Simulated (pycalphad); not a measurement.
**Effect of Sn content in Zn-Sn**

Computed with pycalphad from the COST 507 light-alloy database (1999), at 1 atm. The database dates from 1999; later assessments differ in places, in temperatures and in the compounds included. Amounts are mole fractions of atoms.

```tsv
alloy	liquidus (K)	first solid	solidus (K)	phases at 370 K
Zn-2.442Sn (wt.%)	686	HCP_ZN	472	HCP_ZN 0.99, BCT_A5 0.01
Zn-4.831Sn (wt.%)	680	HCP_ZN	472	HCP_ZN 0.97, BCT_A5 0.03
Zn-9.474Sn (wt.%)	670	HCP_ZN	472	HCP_ZN 0.95, BCT_A5 0.05
Zn-26.19Sn (wt.%)	649	HCP_ZN	472	HCP_ZN 0.84, BCT_A5 0.16
Zn-33.61Sn (wt.%)	644	HCP_ZN	472	HCP_ZN 0.78, BCT_A5 0.22
```

HCP_ZN is hcp (Zn); BCT_A5 is bct (Sn).
